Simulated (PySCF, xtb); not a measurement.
(Z)-1-bromo-1,2-difluoroprop-1-ene (C3H3BrF2), SMILES C/C(F)=C(\F)Br.

GFN2-xTB in xtb at its own geometry gives an orbital gap of 4.31 eV and a dipole moment of 3.56 D.

Coordinates come from a B3LYP-D3(BJ)/def2-SVP optimisation.

Task: What does HF/def2-TZVP run with PySCF give? (The exact figures need the calculation; the answer reports its results.)

Result: gap 13.57 eV (levels -9.81 and 3.76 eV), dipole 1.88 D.
